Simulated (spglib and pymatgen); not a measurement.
DyRe$_{2}$SiC: one structure

```cif
data_C4Dy4Re8Si4
_chemical_formula_sum 'Dy4 Si4 Re8 C4'
_space_group_name_H-M_alt 'Cmcm'
_space_group_IT_number 63
_space_group_name_Hall '-C 2c 2'
_cell_length_a 3.94583
_cell_length_b 10.90305
_cell_length_c 7.30260
_cell_angle_alpha 90.000
_cell_angle_beta 90.000
_cell_angle_gamma 90.000
loop_
_atom_site_label
_atom_site_type_symbol
_atom_site_symmetry_multiplicity
_atom_site_Wyckoff_symbol
_atom_site_fract_x
_atom_site_fract_y
_atom_site_fract_z
_atom_site_occupancy
Dy1 Dy 4 c 0.00000 0.54369 0.25000 1
Si1 Si 4 c 0.00000 0.26539 0.25000 1
Re1 Re 8 f 0.00000 0.17380 0.56083 1
C1 C 4 a 0.00000 0.00000 0.00000 1
```

Task: List the strongest reflections for Mo Kα radiation (λ = 0.71073 Å).

Result: Simulated powder pattern, Mo Kα, λ = 0.71073 Å (kinematic, ideal powder, no thermal factors, no anomalous dispersion; the 30 strongest lines at most, above 1 %, up to 2θ = 45°):

```csv
2θ (°),d (Å),I/Imax (%),hkl
7.48,5.452,11,(020)
12.33,3.308,30,(111)
13.45,3.034,41,(022)
15.28,2.673,100,(130)
15.70,2.602,76,(112)
16.00,2.554,34,(041)
16.28,2.510,13,(131)
18.40,2.223,38,(023)
18.73,2.184,9.2,(042)
18.97,2.157,13,(132)
20.11,2.035,38,(113)
20.75,1.973,35,(200)
21.46,1.909,9.3,(150)
22.55,1.817,9.5,(060)
22.78,1.800,12,(133)
24.26,1.691,16,(152)
24.81,1.654,17,(222)
25.23,1.627,12,(062)
26.31,1.561,18,(241)
27.37,1.502,29,(153)
27.87,1.475,24,(223)
28.96,1.421,16,(171)
30.32,1.359,16,(115)
32.05,1.287,14,(045)
32.89,1.255,10,(262)
33.40,1.237,12,(330)
37.42,1.108,9.4,(136)
37.56,1.104,8.9,(192)
38.49,1.078,16,(245)
40.42,1.029,15,(175)
```

The structure is the DFT-relaxed one (GGA, GGA+U or r2SCAN) of Materials Project entry mp-1206141. (spglib and pymatgen; tolerance 0.01 Å.)
